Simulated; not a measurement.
A self-consistent single point of Li₂MnSiSe₄ (I-4, 8 atoms in the cell) with the unnamed code

Level of theory: PBE (plane waves, PAW; the unnamed code).

This input was run:

Input for the unnamed code:
```yaml
# Li2MnSiSe4
crystal:
  lattice:
    - [-2.839798, 2.839798, 5.688492]
    - [2.839798, -2.839798, 5.688492]
    - [2.839798, 2.839798, -5.688492]
  atoms:
    - { symbol: Li, position: [0.000000, 0.000000, 0.000000] }
    - { symbol: Li, position: [0.750000, 0.250000, 0.500000] }
    - { symbol: Mn, position: [0.250000, 0.750000, 0.500000], spin: 4.0 }
    - { symbol: Si, position: [0.500000, 0.500000, 0.000000] }
    - { symbol: Se, position: [0.629000, 0.628000, 0.513000] }
    - { symbol: Se, position: [0.115000, 0.116000, 0.487000] }
    - { symbol: Se, position: [0.372000, 0.885000, 0.001000] }
    - { symbol: Se, position: [0.884000, 0.371000, 0.999000] }
kpoints:
  mp_grid: { grid: [4, 4, 4] }
hamiltonian:
  xc: pbe
  pseudopotentials: { kind: paw }
magnetization:
  spin_polarized: true
scf:
  occupations: { method: methfessel_paxton, width: 0.272 eV }
output:
  forces: true
  eigenvalues: true
  stress: true
```

Log, with long lists cut:

```
WARN basis.ecutwfc = 420 eV, the default
WARN dft: RAYON_NUM_THREADS=1 ignored (pool sized by the plan → 1); use --threads N
Pseudopotentials: kind: paw
Pseudopotential: Li, paw, valence charge 3
Pseudopotential: Mn, paw, valence charge 15
Pseudopotential: Si, paw, valence charge 4
Pseudopotential: Se, paw, valence charge 16
Crystal: 8 atoms, lattice volume = 183.498 Å³
Basis set: ecut = 420 eV, 3611 PW (Γ), exchange–correlation on 96×96×96 points (8 copies of the dense FFT grid, shifted against one another)
Bands: 56, of which v1, the nominal top of the filled ones, is band 45 counted from 1 (44 counted from 0)
Symmetry: 4 space group operations
Space group: I-4 (ITA 82), of the structure as read, at distance tolerance 5.7e-5 Å
Magnetic group: BNS 82.39 (UNI 699), of the structure as read, at distance tolerance 5.7e-5 Å
k-points: 14 of 64 (time reversal used)
Initial density: superposition of atomic densities (chi_scale 0.1, normalization cell, long waves kept (reshape's long-wave potential 0.03 eV rms))
Starting moments: Σ|m| = 4 μB on 1 of 8 sites
Initial wavefunctions: pseudopotential atomic-orbital guess
Eigensolver: davidson
Functional: x = pbe(κ = 0.804, μ = 0.2195149727645171), c = pbe(β = 0.06672455060314922)
SCF iter   1: F=—  HF=-26827.962837 eV  |F-HF|=—  |Δ(HF+E_count)|=         —  Δρ=6.05e-2 (↑6.05e-2 ↓5.54e-2)  dr2=3.24e1  dr2_m=7.20e-2  M=4.448 μB ∫|m|=4.466 μB  β_m=0.30  ethr=3.10e-3  ⟨swp⟩=7.0  Hψ=5717  notcnv=0
Mixer restart at iter 1: flushing history
all-band conjugate gradients solve this SCF's bands
preconditioner: auto → Kerker (q_TF=auto, 2.418 Å⁻¹)
spin=Collinear: Kerker preconditioning applied to the charge; magnetization (m = ρ↑ − ρ↓) channel mixes plain (no charge-response kernel on spin).
SCF iter   2: F=—  HF=-26826.886865 eV  |F-HF|=—  |Δ(HF+E_count)|=    1.08e0  Δρ=2.72e-2 (↑2.72e-2 ↓1.65e-2)  dr2=7.02e0  dr2_m=1.45e-1  M=4.884 μB ∫|m|=4.901 μB  β_m=0.37  ethr=3.10e-3  ⟨swp⟩=3.4  Hψ=3451  notcnv=0  defer=119
   [... lines left out ...]
SCF iter  13: F=—  HF=-26825.557116 eV  |F-HF|=—  |Δ(HF+E_count)|=   1.01e-4  S|Δr|=    0.00e0  Δρ=3.94e-5 (↑3.94e-5 ↓2.45e-5)  dr2=8.89e-6  dr2_m=2.30e-7  M=5.000 μB ∫|m|=5.038 μB  β_m=0.85  ethr=1.58e-8  ⟨swp⟩=2.5  Hψ=2898  notcnv=0  defer=115
SCF iter  14: F=—  HF=-26825.557114 eV  |F-HF|=—  |Δ(HF+E_count)|=   1.24e-6  S|Δr|=    0.00e0  Δρ=1.04e-5 (↑7.78e-6 ↓1.04e-5)  dr2=1.46e-6  dr2_m=9.24e-9  M=5.000 μB ∫|m|=5.038 μB  β_m=0.85  ethr=9.98e-9  ⟨swp⟩=2.0  Hψ=2392  notcnv=0  defer=115
SCF iter  15: F=—  HF=-26825.557114 eV  |F-HF|=—  |Δ(HF+E_count)|=   1.46e-7  S|Δr|=    0.00e0  Δρ=4.38e-6 (↑4.35e-6 ↓4.38e-6)  dr2=3.30e-7  dr2_m=1.23e-9  M=5.000 μB ∫|m|=5.038 μB  β_m=0.84  ethr=1.64e-9  ⟨swp⟩=2.0  Hψ=2630  notcnv=0  defer=115
SCF iter  16: F=-26825.557114 eV  HF=-26825.557114 eV  |F-HF|=1.84e-8  |Δ(HF+E_count)|=   2.34e-8  S|Δr|=    0.00e0  Δρ=2.04e-6 (↑1.60e-6 ↓2.04e-6)  dr2=3.57e-8  dr2_m=3.69e-10  M=5.000 μB ∫|m|=5.038 μB  ethr=1.12e-10  ⟨swp⟩=12.6  Hψ=7653  notcnv=0
SCF 1 converged in 16 iterations: F = -26825.557114 eV  dr2 = 3.57e-8
Stability not checked (fill_not_monotonic)
SCF converged after 16 iterations
Magnetization: 5.0001 μB (47.0001 up, 41.9999 down)
Absolute magnetization: 5.0344 μB (∫|ρ↑−ρ↓|, with the PAW one-centre terms)
Spin contamination: 0.0358 ħ² per cell (⟨S²⟩ above its minimum at these occupations)
Per-site moments (μB) at R_I (Å): [(0.013809864538011859, 1.005854675017594), (0.01590918556086121, 1.0058033502249983), (3.9467030337620126, 1.0085282581215573), (0.06866218598334364, 1.0407203815776302), (0.04276861233001561, 1.0058033502249983), [...]
Free energy (F): -26825.557114 eV
Harris-Foulkes:  -26825.557114 eV  (|F-HF|=1.84e-8)
Internal energy: -26825.577175 eV  (E = F + TS)
E sigma→0 (E₀):  -26825.562129 eV
Entropy (-TS):   0.020060 eV (2.508 meV/atom)
Fermi energy:    5.801059 eV
Step filling:    the computed levels leave a gap of 0.0000 eV = 0.0 smearing widths
--- Per-component energies (eV) ---
  E_band       = -2178.835211
  E_kinetic    = 856.753051
  E_local      = -14107.076817  (includes V_loc(G=0)·N_el)
  E_nonlocal   = -2175.672265
  E_hartree    = 6656.302060
  E_xc         = -604.412845
  E_vxc        = -608.832610  (∫ρ·V_xc dr)
  E_paw        = -9504.119390  (= ΣΔE_a)
  E_vpaw       = 543.387387  (= ΣTr[D̂ρ^β])
  E_aug_tail   = -0.002308  (compensation charges beyond the density's cutoff)
  E_ewald      = -7947.348660
  E_smearing   = 0.020060  (= −TS)
  E_closure    = 0.000000  (closes the sum)
  Σ components = -26825.557114   (vs F -26825.557114, Δ=0.00e0)
--- Forces (eV/Å), atoms counted from 1 ---
  atom   1  Li    -0.00000000    -0.00000000     0.00000000
  atom   2  Li    -0.00000000     0.00000000     0.00000000
  atom   3  Mn    -0.00000000    -0.00000000     0.00000000
   [... lines left out ...]
  max |Σ_I F_I| component: 3.33e-16 eV/Å
--- Stress (GPa, compression-positive) ---
       -0.686223      -0.000000      -0.000000
        0.000000      -0.686223       0.000000
       -0.000000       0.000000      -0.978149
  P = ⅓ Tr σ = -0.7835 GPa (-7.835 kbar)
  The stress holds the Pulay correction. Without it, at fixed plane waves, as pw.x and ABINIT print it: P = -0.7970 GPa
--- Band table (eV; the first three rows and the last of 28) ---
  k-point 0 ↑: bands = ["-75.2853", "-44.0606", "-44.0606", "-44.0048", "-41.4629", "-41.4624", "-41.4624", "-41.4624", "-41.4253", "-41.4250", "-41.4246", "-41.4246", "-41.4033", "-41.4030", "-41.4029", "-41.4029", "-41.2765", "-41.2759", [...]
  k-point 1 ↑: bands = ["-75.2853", "-44.0606", "-44.0606", "-44.0048", "-41.4628", "-41.4625", "-41.4625", "-41.4624", "-41.4253", "-41.4250", "-41.4247", "-41.4246", "-41.4032", "-41.4030", "-41.4030", "-41.4029", "-41.2764", "-41.2759", [...]
  k-point 2 ↑: bands = ["-75.2853", "-44.0606", "-44.0606", "-44.0048", "-41.4626", "-41.4626", "-41.4625", "-41.4624", "-41.4252", "-41.4250", "-41.4247", "-41.4246", "-41.4032", "-41.4030", "-41.4030", "-41.4029", "-41.2762", "-41.2761", [...]
  k-point 13 ↓: bands = ["-70.8556", "-41.4562", "-41.4556", "-41.4556", "-41.4553", "-41.4203", "-41.4203", "-41.4198", "-41.4193", "-41.3922", "-41.3922", "-41.3920", "-41.3920", "-41.2676", "-41.2668", "-41.2668", "-41.2657", "-41.2655", [...]
```

The run converged in 16 iterations.

The starting cell was generated: these elements placed on a structure prototype, without a prior relaxation; it need not be a known phase or ordering of this composition. Its lattice was rescaled by a random factor within 2.5 % of one. With one magnetic atom in the cell only a parallel order is possible. Forces in this geometry exceed 1 eV/Å. The unnamed code's pressure includes its estimate of the finite-basis (Pulay) stress.
